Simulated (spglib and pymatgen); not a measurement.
Ce₂SeO₂ in P-3m1

Space group P-3m1 (No. 164); a = 4.024 Å, b = 4.024 Å, c = 7.105 Å, α = 90.00°, β = 90.00°, γ = 120.00°

```
atom  site  symmetry       x       y       z
----  ----  --------  ------  ------  ------
Ce      2d       3m.  0.3333  0.6667  0.2108
Se      1b      -3m.  0.0000  0.0000  0.5000
O       2d       3m.  0.6667  0.3333  0.1249
```

All O atoms are moved by 0.15 Å along [100], the rest is kept.

Question: Give the symmetry of the changed crystal and its independent sites.

Answer: Monoclinic, point group 2 (order 2, from 12), Pearson symbol mS10. Sites in one of the equivalent settings:

Space group C2 (No. 5); a = 6.9698 Å, b = 4.0240 Å, c = 7.1053 Å, α = 90.00°, β = 90.00°, γ = 90.00°

| atom | site | symmetry | x | y | z |
|---|---|---|---|---|---|
| Ce | 4c | 1 | 0.3333 | 0.0000 | 0.2108 |
| Se | 2b | 2 | 0.5000 | 0.5000 | 0.5000 |
| O | 4c | 1 | 0.1667 | 0.4627 | 0.1249 |

Structure: Materials Project mp-754640, relaxed with DFT. (spglib and pymatgen; tolerance 0.01 Å.)
